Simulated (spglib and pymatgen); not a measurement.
Space group P6₃/mmc (No. 194); a = b = 4.6783 Å, c = 7.5726 Å, α = β = 90.00°, γ = 120.00°

| atom | site | symmetry | x | y | z |
|---|---|---|---|---|---|
| Sm | 2a | -3m. | 0.0000 | 0.0000 | 0.0000 |
| Zn | 2d | -6m2 | 0.6667 | 0.3333 | 0.2500 |
| Tl | 2c | -6m2 | 0.3333 | 0.6667 | 0.2500 |

**Question.** List all atoms of the conventional cell.

**Answer.** 6 atoms, in fractional coordinates:

| atom | x | y | z |
|---|---|---|---|
| Sm | 0.0000 | 0.0000 | 0.0000 |
| Sm | 0.0000 | 0.0000 | 0.5000 |
| Zn | 0.3333 | 0.6667 | 0.7500 |
| Zn | 0.6667 | 0.3333 | 0.2500 |
| Tl | 0.3333 | 0.6667 | 0.2500 |
| Tl | 0.6667 | 0.3333 | 0.7500 |

The structure is the DFT-relaxed one (GGA, GGA+U or r2SCAN) of Materials Project entry mp-1019256. Analysis: spglib and pymatgen, 0.01 Å.
